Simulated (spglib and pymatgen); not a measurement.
# Eu(SiRh)$_{2}$ in I4/mmm

Space group I4/mmm (No. 139); a = b = 4.097 Å, c = 10.237 Å, α = β = γ = 90.00°

| atom | site | symmetry | x | y | z |
|---|---|---|---|---|---|
| Eu | 2a | 4/mmm | 0.0000 | 0.0000 | 0.0000 |
| Si | 4e | 4mm | 0.0000 | 0.0000 | 0.3702 |
| Rh | 4d | -4m2 | 0.0000 | 0.5000 | 0.2500 |

### Question
Expand the sites to the full conventional cell.

### Answer
10 atoms, in fractional coordinates:

```tsv
atom	x	y	z
Eu	0.0000	0.0000	0.0000
Eu	0.5000	0.5000	0.5000
Si	0.0000	0.0000	0.3702
Si	0.0000	0.0000	0.6298
Si	0.5000	0.5000	0.1298
Si	0.5000	0.5000	0.8702
Rh	0.0000	0.5000	0.2500
Rh	0.0000	0.5000	0.7500
Rh	0.5000	0.0000	0.2500
Rh	0.5000	0.0000	0.7500
```

The structure is the DFT-relaxed one (GGA, GGA+U or r2SCAN) of Materials Project entry mp-21383. By spglib and pymatgen, symprec 0.01 Å.
